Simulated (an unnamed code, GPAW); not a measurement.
## Cutoff, mesh and smearing for 2H-MoSSe under 2H-WS2, AA'

Aim: the settings at which the work function of 2H-MoSSe under 2H-WS2, AA' stops moving. Where a layer proves gapped, the work function hangs on where the smearing puts the Fermi level, and the band edges take its place.

Calculated with GPAW 26.7.0 and the unnamed code; unnamed-code plane waves; layer without images along its normal, relaxation of atoms and in-plane cell, with D3(BJ) dispersion, in the first sound run; inputs show where later runs differ.

Most raw output is cut from this account.

**1. The starting structure**

The cell holds 6 atoms: 1 Se, 1 Mo, 3 S and 1 W. Cell: a = 3.215 Å, b = 3.215 Å, c = 25.869 Å, α = 90.0°, β = 90.0°, γ = 120.0°. Regions: layer 1: 2H-MoSSe, 3 atoms (1 Se, 1 Mo and 1 S); layer 2: 2H-WS2, 3 atoms (2 S and 1 W). Vacuum lies along c.

**2. Relaxation**

The atoms are relaxed first, since the surface dipole, and with it the work function, follows the positions of the outer layers.

File input.yaml:

```yaml
crystal:
  lattice:
    - [3.215, 0.0, 0.0]
    - [-1.6075, 2.7842716732, 0.0]
    - [0.0, 0.0, 25.8686916092]
  atoms:
    - { symbol: Se, position: [0.3333333333, 0.6666666667, 0.3092541409] }
    - { symbol: Mo, position: [0.0, 0.0, 0.3791620238] }
    - { symbol: S, position: [0.3333333333, 0.6666666667, 0.4404193126] }
    - { symbol: S, position: [0.0, 0.0, 0.5563896155] }
    - { symbol: W, position: [0.3333333333, 0.6666666667, 0.6235677373] }
    - { symbol: S, position: [0.0, 0.0, 0.6907458591] }
  periodic: [true, true, false]
kpoints:
  mp_grid: { grid: [12, 12, 1] }
hamiltonian:
  xc: pbe
  dispersion: d3bj
scf:
  occupations: { method: fermi_dirac, width: 0.05 }
relax:
  f_tol: 0.01
  max_steps: 90
  cell: {}
```

On the command line:

```sh
$ dft run input.yaml --threads 4 --pin off --max-ram 8192MiB --backend cpu --events-out ev --progress --plain --runs-dir out
```

The job ended after 48 s (4 threads of Arm Neoverse V1, shared host; peak memory 0.85 GiB; 3.1 min of CPU time).

The steps of the relaxation:

| step | energy less that of the first step (eV) | largest force component (eV/Å) | volume (Å³) |
| --- | --- | --- | --- |
| 1 | 0.0000 | 2.8066 | 389.72 |
| 2 | -0.6416 | 0.5220 | 385.30 |
| 3 | -0.6735 | 0.1469 | 380.35 |
| 4 | -0.6759 | 0.0210 | 382.38 |
| 5 | -0.6762 | 0.0044 | 382.38 |
| 6* | -0.6759 | 0.0045 | 382.38 |

Relaxation steps marked * repeat the geometry before them on a plane-wave basis chosen anew for their cell, so energy and pressure can jump there.

The run keeps the 6 symmetry operations that it works with, so distortions that break them were not tested.

```
cell as run  before  after  change
      a (Å)   3.215  3.185  -0.9 %
      b (Å)   3.215  3.185  -0.9 %
```

The atoms that moved most (Å, along periodic axes as changes of fractional coordinates times the final cell, across vacuum about the mean position):

| atom | dx | dy | dz | length |
| --- | --- | --- | --- | --- |
| S6 | 0.000 | 0.000 | -0.322 | 0.322 |
| Se1 | 0.000 | 0.000 | 0.222 | 0.222 |
| W5 | 0.000 | 0.000 | -0.150 | 0.150 |
| Mo2 | 0.000 | 0.000 | 0.135 | 0.135 |
| S3 | 0.000 | 0.000 | 0.092 | 0.092 |
| S4 | 0.000 | 0.000 | 0.023 | 0.023 |

Final coordinates:

```xyz
6
Lattice="3.1846 0.0000 0.0000 -1.5923 2.7579 0.0000 0.0000 0.0000 43.5374" Properties=species:S:1:pos:R:3
Se    0.0000    1.8386    8.2225
Mo    0.0000    0.0000    9.9430
S     0.0000    1.8386   11.4851
S     0.0000    0.0000   14.4158
W     0.0000    1.8386   15.9807
S     0.0000    0.0000   17.5471
```

This step gave:

```
free energy         : -23523.1101 eV
gap by band count   : 0.9715 eV
symmetry operations : 6
```

The relaxation lowered the energy of the cell by 0.676 eV.

**3. The slab's potential**

With the geometry fixed, the planar mean of the potential gives the vacuum level on each side.

This step: GPAW, PAW setups; slab in vacuum (GPAW 26.7.0).

The cell differs from the one that the last finished run ended in (c 43.537 → 25.325 Å).

File run.py:

```python
import json
import numpy as np
from ase import Atoms
from gpaw import GPAW, PW

slab = Atoms(
    ['Se', 'Mo', 'S', 'S', 'W', 'S'],
    positions=[
        [-0.00000, 1.83861, 8.00000],
        [0.00000, -0.00000, 9.72054],
        [-0.00000, 1.83861, 11.26264],
        [0.00000, -0.00000, 14.19338],
        [-0.00000, 1.83861, 15.75820],
        [0.00000, -0.00000, 17.32464]],
    cell=[[3.18456, 0.0, -0.0], [-1.59228, 2.75791, -0.0], [-0.0, -0.0, 25.3246]],
    pbc=[True, True, False])

slab.calc = GPAW(mode=PW(400), xc='PBE', kpts={'size': (12, 12, 1), 'gamma': True},
                 occupations={'name': 'fermi-dirac', 'width': 0.05}, nbands='140%',
                 convergence={'density': 1e-05}, maxiter=200,
                 poissonsolver={'dipolelayer': 'xy'},
                 symmetry={'tolerance': 1e-3}, txt='slab.txt')
result = {}
energy = slab.get_potential_energy()
fermi = slab.calc.get_fermi_level()
v = slab.calc.get_electrostatic_potential().mean((0, 1)) - fermi
n = slab.calc.get_pseudo_density().mean((0, 1))
L = slab.cell[2, 2]
z = np.arange(len(v)) * L / len(v)
low, high = slab.positions[:, 2].min(), slab.positions[:, 2].max()
below, above = np.interp([low - 5.8, high + 5.8], z, v)
slopes = [np.interp(x, z, np.gradient(v, z)) for x in (low - 5.8, high + 5.8)]
eps = np.array([[slab.calc.get_eigenvalues(k, s) for k in range(len(slab.calc.get_ibz_k_points()))]
                for s in range(slab.calc.get_number_of_spins())]) - fermi
top, bottom = eps[eps < 0].max(), eps[eps > 0].min()
dipole = slab.get_dipole_moment()[2]
print(f'energy {energy:.4f} eV, Fermi level {fermi:.4f} eV, dipole {dipole:.5f} e A')
print(f'potential 5.8 A off the faces, from the Fermi level: lower {below:.4f} eV, upper {above:.4f} eV')
print(f'slope of the potential there: lower {slopes[0]:.5f}, upper {slopes[1]:.5f} eV/A')
print(f'nearest levels on the mesh: {top:.4f} and {bottom:.4f} eV')
print('magnetic moment', round(slab.get_magnetic_moment(), 3))
result.update(energy=energy, fermi=fermi, dipole=dipole, below=below, above=above, slopes=slopes, edges=[top, bottom],
              z=z.tolist(), v=v.tolist(), n=n.tolist(), positions=slab.positions.tolist(),
              forces=slab.get_forces(apply_constraint=False).tolist(), moments=slab.get_magnetic_moments().tolist())
json.dump(result, open('result.json', 'w'))
```

On the command line:

```sh
$ OMP_NUM_THREADS=1 OPENBLAS_NUM_THREADS=1 python run.py
```

Numbers from this step:

```
dipole along the normal                    : -0.03512 e·Å
levels nearest the Fermi level on the mesh : -0.4357, 0.5289 eV from the Fermi level
upper work function                        : 4.838 eV
lower work function                        : 4.110 eV
upper ionisation energy                    : 5.273 eV
```

Table of electrostatic potential energy of an electron (without an applied field's), less the Fermi level, planar mean by z:

z (Å), electrostatic potential energy of an electron (without an applied field's), less the Fermi level, planar mean (eV) and a bar from the least value:
```
      0.0        4.5 ##############################
      0.5        4.1 #############################
      1.0        4.1 #############################
      1.5        4.1 #############################
      2.0        4.1 #############################
      2.5        4.1 #############################
      3.0        4.1 #############################
      3.5        4.1 #############################
      4.0        4.1 #############################
      4.5        4.1 #############################
      5.0        4.1 #############################
      5.5        4.1 #############################
      6.0        4.0 #############################
      6.5        3.5 #############################
      7.0        1.2 ##########################
      7.5       -8.0 ################
      8.0      -23.1 
      8.5       -9.8 ##############
      9.0       -7.3 #################
      9.5      -20.1 ###
     10.0      -18.5 #####
     10.5       -7.2 #################
     11.0      -14.4 #########
     11.5      -14.0 ##########
     12.0       -0.2 #########################
     12.5        3.6 #############################
     13.0        3.4 ############################
     13.5       -0.9 ########################
     14.0      -15.6 ########
     14.5      -13.2 ###########
     15.0       -8.0 ################
     15.5      -20.5 ###
     16.0      -20.8 ##
     16.5       -8.2 ################
     17.0      -12.6 ###########
     17.5      -16.1 #######
     18.0       -1.2 ########################
     18.5        3.6 #############################
     19.0        4.6 ##############################
     19.5        4.8 ##############################
     20.0        4.8 ##############################
     20.5        4.8 ##############################
     21.0        4.8 ##############################
     21.5        4.8 ##############################
     22.0        4.8 ##############################
     22.5        4.8 ##############################
     23.0        4.8 ##############################
     23.5        4.8 ##############################
     24.0        4.8 ##############################
     24.5        4.8 ##############################
     25.0        4.8 ##############################
```

The pseudo valence density, planar mean by z:

z (Å), pseudo valence density, planar mean (e/Å³) and a bar:
```
        4       0.00 
        5       0.00 
        6       0.01 
        7       0.14 ####
        8       0.24 ######
        9       0.48 ############
       10       1.15 #############################
       11       0.50 #############
       12       0.24 ######
       13       0.08 ##
       14       0.41 ##########
       15       0.53 #############
       16       1.18 ##############################
       17       0.51 #############
       18       0.27 #######
       19       0.01 
       20       0.00 
       21       0.00
```

Force by atom:

```
atom  x (eV/Å)  y (eV/Å)  z (eV/Å)   size
 Se1     0.000     0.000    -0.133  0.133
 Mo2     0.000     0.000    -0.080  0.080
  S3     0.000     0.000    -0.005  0.005
  S4     0.000     0.000     0.002  0.002
  W5     0.000     0.000     0.082  0.082
  S6     0.000     0.000     0.134  0.134
```

The layer is gapped, so the Fermi level lies somewhere inside the gap, set by smearing and numerics, and these work functions are no property of the material; the band edges below the vacuum level are. The potential is flat to 7.3e-5 eV/Å where it is read, so the vacuum is wide enough. The geometry is the other program's minimum (found with a dispersion term); here the largest force on a free atom is 0.13 eV/Å.

**4. Cutoff 200**

The cutoff limits how sharply the smooth valence waves can vary, which tells mostly near the atoms.

Edit run.py of step 3 so:

```diff
@@ -17,3 +17,3 @@
 
-slab.calc = GPAW(mode=PW(400), xc='PBE', kpts={'size': (12, 12, 1), 'gamma': True},
+slab.calc = GPAW(mode=PW(200), xc='PBE', kpts={'size': (12, 12, 1), 'gamma': True},
                  occupations={'name': 'fermi-dirac', 'width': 0.05}, nbands='140%',
```

The run finished. A setting was moved off its sound value on purpose, so it serves as a test and not as the result.

The fault put into the input: a cutoff under that of the base run: the energy of the cell lies 1.5 eV from the base value, and the gap on the mesh is 0.981 eV against 0.965 (ecut = 200).

Side by side:

```
                     quantity   this run  sound run  difference
dipole along the normal (e·Å)  -0.034483  -0.035118      6.3e-4
     upper work function (eV)     4.8290     4.8378    -0.00881
     lower work function (eV)     4.1017     4.1099    -0.00819
 upper ionisation energy (eV)     5.2729     5.2735     -6.1e-4
```

**5. Cutoff 300**

Edit run.py of step 4 so:

```diff
@@ -17,3 +17,3 @@
 
-slab.calc = GPAW(mode=PW(200), xc='PBE', kpts={'size': (12, 12, 1), 'gamma': True},
+slab.calc = GPAW(mode=PW(300), xc='PBE', kpts={'size': (12, 12, 1), 'gamma': True},
                  occupations={'name': 'fermi-dirac', 'width': 0.05}, nbands='140%',
```

The run finished. A setting was moved off its sound value on purpose, so it serves as a test and not as the result.

The fault put into the input: a cutoff under that of the base run: the energy of the cell lies 0.32 eV from the base value, and the gap on the mesh is 0.967 eV against 0.965 (ecut = 300).

The two runs compared:

| quantity | this run | sound run | difference |
| --- | --- | --- | --- |
| dipole along the normal (e·Å) | -0.035093 | -0.035118 | 2.5e-5 |
| upper work function (eV) | 4.8362 | 4.8378 | -0.00161 |
| lower work function (eV) | 4.1105 | 4.1099 | 6.1e-4 |
| upper ionisation energy (eV) | 5.2735 | 5.2735 | 5.8e-5 |

**6. Cutoff 700: ecut = 700**

Edit run.py of step 5 so:

```diff
@@ -17,3 +17,3 @@
 
-slab.calc = GPAW(mode=PW(300), xc='PBE', kpts={'size': (12, 12, 1), 'gamma': True},
+slab.calc = GPAW(mode=PW(700), xc='PBE', kpts={'size': (12, 12, 1), 'gamma': True},
                  occupations={'name': 'fermi-dirac', 'width': 0.05}, nbands='140%',
```

This step gave:

```
dipole along the normal                    : -0.03511 e·Å
levels nearest the Fermi level on the mesh : -0.4355, 0.5287 eV from the Fermi level
upper work function                        : 4.836 eV
upper ionisation energy                    : 5.271 eV
```

The electrostatic potential energy of an electron (without an applied field's), less the Fermi level, planar mean oscillates, so the rows of the table below give means over windows of 1.98 Å about each position, cut where the curve ends. Its maxima inside the range that stand out by 2 % of the span (Å: eV): 8.8: -5.85, 10.6: -6.87, 12.7: 3.85, 14.9: -7.18, 16.6: -7.18. Its minima: 8.0: -23.3, 9.7: -23.2, 11.2: -19.6, 14.2: -19.5, 15.8: -24.1, 17.3: -19.6.

Electrostatic potential energy of an electron (without an applied field's), less the Fermi level, planar mean against z; means over each step:

```csv
z (Å),"electrostatic potential energy of an electron (without an applied field's), less the Fermi level, planar mean (eV)"
0.99,4.14
2.97,4.11
4.95,4.09
6.93,-2.20
8.91,-14.8
10.89,-12.2
12.87,0.957
14.85,-14.9
16.83,-13.6
18.81,3.14
20.79,4.83
22.77,4.84
24.75,4.81
```

Pseudo valence density, planar mean against z:

```csv
z (Å),"pseudo valence density, planar mean (e/Å³)"
4.5,8.6e-5
5.0,3.7e-4
5.5,0.00161
6.0,0.00714
6.5,0.0328
7.0,0.140
7.5,0.381
8.0,0.249
8.5,0.483
9.0,0.469
9.5,1.28
10.0,1.15
10.5,0.509
11.0,0.492
11.5,0.409
12.0,0.237
12.5,0.0713
13.0,0.0786
13.5,0.260
14.0,0.406
14.5,0.509
15.0,0.524
15.5,1.16
16.0,1.19
16.5,0.528
17.0,0.512
17.5,0.404
18.0,0.267
18.5,0.0702
19.0,0.0142
19.5,0.00293
20.0,6.3e-4
20.5,1.4e-4
```

Force by atom:

```csv
atom,x (eV/Å),y (eV/Å),z (eV/Å),size
Se1,0.000,0.000,-0.133,0.133
Mo2,0.000,0.000,-0.080,0.080
S3,0.000,0.000,-0.004,0.004
S4,0.000,0.000,0.001,0.001
W5,0.000,0.000,0.082,0.082
S6,0.000,0.000,0.133,0.133
```

The highest filled level lies 0.436 eV under the Fermi level, so the ionisation energy from the upper face is 4.836 + 0.436 = 5.271 eV, against 5.273 eV in the base run.

**7. K mesh 4×4**

The mesh in the plane samples the bands: a metal's Fermi level needs it dense, and band edges must lie on it.

Edit run.py of step 6 so:

```diff
@@ -17,3 +17,3 @@
 
-slab.calc = GPAW(mode=PW(700), xc='PBE', kpts={'size': (12, 12, 1), 'gamma': True},
+slab.calc = GPAW(mode=PW(400), xc='PBE', kpts={'size': (4, 4, 1), 'gamma': True},
                  occupations={'name': 'fermi-dirac', 'width': 0.05}, nbands='140%',
```

The run finished with changed settings (kpts = [4, 4]); it serves as a test.

The two runs compared:

```
                     quantity   this run  sound run  difference
dipole along the normal (e·Å)  -0.035580  -0.035118     -4.6e-4
     upper work function (eV)     4.6862     4.8378      -0.152
     lower work function (eV)     3.9488     4.1099      -0.161
 upper ionisation energy (eV)     5.2497     5.2735     -0.0238
```

One result that differs is the lower work function, 3.95 eV against 4.11 eV.

**8. K mesh 7×7**

Edit run.py of step 7 so:

```diff
@@ -17,3 +17,3 @@
 
-slab.calc = GPAW(mode=PW(400), xc='PBE', kpts={'size': (4, 4, 1), 'gamma': True},
+slab.calc = GPAW(mode=PW(400), xc='PBE', kpts={'size': (7, 7, 1), 'gamma': True},
                  occupations={'name': 'fermi-dirac', 'width': 0.05}, nbands='140%',
```

The run finished with changed settings (kpts = [7, 7]); it serves as a test.

Side by side:

```csv
quantity,this run,sound run,difference
dipole along the normal (e·Å),-0.035119,-0.035118,-1.6e-6
upper work function (eV),4.7926,4.8378,-0.0452
lower work function (eV),4.0647,4.1099,-0.0452
upper ionisation energy (eV),5.2734,5.2735,-2.3e-5
```

The two runs differ clearly in the lower work function: 4.06 eV against 4.11 eV.

**9. K mesh 18×18: kpts = [18, 18]**

Edit run.py of step 8 so:

```diff
@@ -17,3 +17,3 @@
 
-slab.calc = GPAW(mode=PW(400), xc='PBE', kpts={'size': (7, 7, 1), 'gamma': True},
+slab.calc = GPAW(mode=PW(400), xc='PBE', kpts={'size': (18, 18, 1), 'gamma': True},
                  occupations={'name': 'fermi-dirac', 'width': 0.05}, nbands='140%',
```

Numbers from this step:

| Property | Result |
| --- | --- |
| dipole along the normal | -0.03512 e·Å |
| levels nearest the Fermi level on the mesh | -0.4355, 0.5290 eV from the Fermi level |
| upper work function | 4.838 eV |
| upper ionisation energy | 5.273 eV |

The highest filled level lies 0.436 eV under the Fermi level, so the ionisation energy from the upper face is 4.838 + 0.436 = 5.273 eV, against 5.273 eV in the base run.

**10. Scheme Fermi-Dirac, smearing 0.3**

Smearing changes the occupations near the Fermi level, and with them the level itself. Smearing helps the SCF of a metal converge, but it blurs occupations at band edges near the Fermi level.

Edit run.py of step 9 so:

```diff
@@ -17,4 +17,4 @@
 
-slab.calc = GPAW(mode=PW(400), xc='PBE', kpts={'size': (18, 18, 1), 'gamma': True},
-                 occupations={'name': 'fermi-dirac', 'width': 0.05}, nbands='140%',
+slab.calc = GPAW(mode=PW(400), xc='PBE', kpts={'size': (12, 12, 1), 'gamma': True},
+                 occupations={'name': 'fermi-dirac', 'width': 0.3}, nbands='140%',
                  convergence={'density': 1e-05}, maxiter=200,
```

Numbers from this step:

| Item | Value |
| --- | --- |
| dipole along the normal | -0.02275 e·Å |
| levels nearest the Fermi level on the mesh | -0.2975, 0.7716 eV from the Fermi level |
| upper work function | 4.896 eV |
| lower work function | 4.423 eV |
| upper ionisation energy | 5.193 eV |

[end of part 1 of 2]

[Logs are printed without paths, hosts, clocks, repeated set-up lines and the standing remarks that a program may print on its own settings, such as how far it seeks lower states.]

[Hosts, paths, dates, database ids (printed as entryN), source tags and the programs' standing remarks are cut or masked in the printed files.]
